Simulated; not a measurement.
**CoGe: one structure**

```cif
data_Co2Ge2
_chemical_formula_sum 'Co2 Ge2'
_space_group_name_H-M_alt 'P63/mmc'
_space_group_IT_number 194
_space_group_name_Hall '-P 6c 2c'
_cell_length_a 3.52663
_cell_length_b 3.52663
_cell_length_c 5.11208
_cell_angle_alpha 90.000
_cell_angle_beta 90.000
_cell_angle_gamma 120.000
loop_
_atom_site_label
_atom_site_type_symbol
_atom_site_symmetry_multiplicity
_atom_site_Wyckoff_symbol
_atom_site_fract_x
_atom_site_fract_y
_atom_site_fract_z
_atom_site_occupancy
Co1 Co 2 a 0.00000 0.00000 0.00000 1
Ge1 Ge 2 c 0.33333 0.66667 0.25000 1
```

Problem. Which lines does a powder of this crystal give with neutron radiation (λ = 1.5401 Å)?

Solution. Simulated powder pattern, neutron, λ = 1.5401 Å (kinematic, ideal powder, no thermal factors, coherent scattering alone; the 30 strongest lines at most, above 1 %, up to 2θ = 90°):

| 2θ (°) | I/Imax (%) | hkl |
|---|---|---|
| 29.21 | 3.4 | (1 0 -1 0) |
| 34.16 | 100 | (1 0 -1 1) |
| 35.07 | 10 | (0002) |
| 46.26 | 50 | (1 0 -1 2) |
| 51.79 | 55 | (1 1 -2 0) |
| 62.33 | 36 | (1 0 -1 3) |
| 63.51 | 35 | (2 0 -2 1) |
| 64.08 | 22 | (1 1 -2 2) |
| 71.95 | 25 | (2 0 -2 2) |
| 74.10 | 11 | (0004) |
| 81.56 | 1.3 | (1 0 -1 4) |
| 83.68 | 1.3 | (2 1 -3 0) |
| 85.24 | 24 | (2 0 -2 3) |
| 86.29 | 48 | (2 1 -3 1) |

The structure was relaxed: PBE, not spin-polarised, no dispersion term. The cell is a decorated prototype, which may or may not be a known phase. By spglib and pymatgen, symprec 0.01 Å.
